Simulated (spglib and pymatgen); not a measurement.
Simulated powder pattern, Fe Kα, λ = 1.93735 Å (kinematic, ideal powder, no thermal factors, no anomalous dispersion; the 14 strongest lines at most, above 1 %, up to 2θ = 90°):

```csv
2θ (°),I/Imax (%)
28.98,2.4
32.93,100
42.86,100
47.07,13
51.36,84
56.23,29
62.37,17
69.06,25
72.07,8.7
72.21,23
79.62,11
83.44,2.1
84.95,15
86.71,1.2
```

**Question.** Pick the candidate that matches the pattern.
A) Eu(CdAs)2, P-3m1 (No. 164), a = b = 4.4704 Å, c = 7.2776 Å, α = β = 90.00°, γ = 120.00°
B) Eu(ZnAs)2, P-3m1 (No. 164), a = b = 4.2070 Å, c = 7.0876 Å, α = β = 90.00°, γ = 120.00°
C) EuCdPd, Pnma (No. 62), a = 7.4441 Å, b = 4.3842 Å, c = 8.6578 Å, α = β = γ = 90.00°
D) Eu(NiAs)2, I4/mmm (No. 139), a = b = 4.0874 Å, c = 10.1268 Å, α = β = γ = 90.00°

**Answer.** A, Eu(CdAs)2, P-3m1 (No. 164), a = b = 4.4704 Å, c = 7.2776 Å, α = β = 90.00°, γ = 120.00°

Other candidates: Eu(NiAs)2, DFT-relaxed, Materials Project mp-6992; EuCdPd, DFT-relaxed, Materials Project mp-11090; Eu(ZnAs)2, DFT-relaxed, Materials Project mp-1017559.

Structure: Materials Project mp-1070314, relaxed with DFT. By spglib and pymatgen, symprec 0.01 Å.
